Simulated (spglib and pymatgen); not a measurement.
## Lu6AgTe2: a form to analyse

```cif
data_Ag4Lu24Te8
_chemical_formula_sum 'Lu24 Ag4 Te8'
_space_group_name_H-M_alt 'Pnma'
_space_group_IT_number 62
_space_group_name_Hall '-P 2ac 2n'
_cell_length_a 21.16378
_cell_length_b 4.00448
_cell_length_c 11.27776
_cell_angle_alpha 90.000
_cell_angle_beta 90.000
_cell_angle_gamma 90.000
loop_
_atom_site_label
_atom_site_type_symbol
_atom_site_symmetry_multiplicity
_atom_site_Wyckoff_symbol
_atom_site_fract_x
_atom_site_fract_y
_atom_site_fract_z
_atom_site_occupancy
Lu1 Lu 4 c 0.39200 0.25000 0.31470 1
Lu2 Lu 4 c 0.02740 0.25000 0.37730 1
Lu3 Lu 4 c 0.34000 0.25000 0.02940 1
Lu4 Lu 4 c 0.23180 0.25000 0.74140 1
Lu5 Lu 4 c 0.00730 0.75000 0.11030 1
Lu6 Lu 4 c 0.13960 0.25000 0.06160 1
Ag1 Ag 4 c 0.07660 0.25000 0.63340 1
Te1 Te 4 c 0.12650 0.75000 0.26780 1
Te2 Te 4 c 0.26410 0.25000 0.45780 1
```

**Question.** List the strongest reflections for Cu Kα radiation (λ = 1.54184 Å).

**Answer.** Simulated powder pattern, Cu Kα, λ = 1.54184 Å (kinematic, ideal powder, no thermal factors, no anomalous dispersion; the 30 strongest lines at most, above 1 %, up to 2θ = 90°):

| 2θ (°) | d (Å) | I/Imax (%) | hkl |
|---|---|---|---|
| 29.06 | 3.072 | 17 | (411) |
| 29.88 | 2.990 | 23 | (602) |
| 30.16 | 2.963 | 64 | (312) |
| 31.77 | 2.817 | 100 | (511) |
| 32.22 | 2.779 | 14 | (412) |
| 32.67 | 2.741 | 29 | (013) |
| 32.87 | 2.724 | 58 | (204) |
| 32.95 | 2.718 | 17 | (113) |
| 33.78 | 2.653 | 39 | (213) |
| 33.87 | 2.647 | 13 | (610) |
| 33.88 | 2.645 | 24 | (800) |
| 34.25 | 2.618 | 19 | (304) |
| 34.70 | 2.585 | 61 | (512) |
| 34.83 | 2.576 | 29 | (801) |
| 35.13 | 2.555 | 32 | (313) |
| 37.54 | 2.396 | 36 | (612) |
| 38.36 | 2.347 | 21 | (504) |
| 39.13 | 2.302 | 15 | (901) |
| 40.03 | 2.253 | 15 | (214) |
| 40.67 | 2.218 | 11 | (712) |
| 45.29 | 2.002 | 52 | (020) |
| 47.87 | 1.900 | 13 | (605) |
| 54.80 | 1.675 | 19 | (10 1 3) |
| 57.09 | 1.613 | 25 | (224) |
| 57.75 | 1.597 | 11 | (820)+(12 0 3) |
| 58.38 | 1.581 | 13 | (821) |
| 60.81 | 1.523 | 11 | (524) |
| 62.10 | 1.495 | 15 | (017) |
| 68.01 | 1.378 | 12 | (916) |
| 68.39 | 1.372 | 12 | (14 1 2) |

Structure: Materials Project mp-569414, relaxed with DFT. Analysis: spglib and pymatgen, 0.01 Å.
